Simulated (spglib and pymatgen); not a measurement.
Space group I4/mmm (No. 139); a = 3.849 Å, b = 3.849 Å, c = 10.267 Å, α = 90.00°, β = 90.00°, γ = 90.00°

```
atom  site  symmetry       x       y       z
----  ----  --------  ------  ------  ------
Nd      2a     4/mmm  0.0000  0.0000  0.0000
B       4e       4mm  0.0000  0.0000  0.3538
Rh      4d      -4m2  0.0000  0.5000  0.2500
C       2b     4/mmm  0.0000  0.0000  0.5000
```

**Question.** Which reflections appear in the electron diffraction pattern down [210]?

**Answer.** one of each Friedel pair, out to 0.97 1/Å (kinematic intensities, thin crystal, no double diffraction; above 0.5 % of the strongest):

| hkl | g (1/Å) | d (Å) | I (%) |
|---|---|---|---|
| 002 | 0.195 | 5.134 | 3.2 |
| 004 | 0.390 | 2.567 | 100 |
| 1 -2 1 | 0.589 | 1.698 | 2.9 |
| 1 -2 -1 | 0.589 | 1.698 | 2.9 |
| 1 -2 3 | 0.650 | 1.538 | 8.2 |
| 1 -2 -3 | 0.650 | 1.538 | 8.2 |
| 1 -2 5 | 0.758 | 1.319 | 3.5 |
| 1 -2 -5 | 0.758 | 1.319 | 3.5 |
| 008 | 0.779 | 1.283 | 39 |
| 1 -2 7 | 0.896 | 1.116 | 1.0 |
| 1 -2 -7 | 0.896 | 1.116 | 1.0 |
| 0 0 10 | 0.974 | 1.027 | 1.2 |

Coordinates from mp-569294 of the Materials Project (computed, not measured). Analysis: spglib and pymatgen, 0.01 Å.
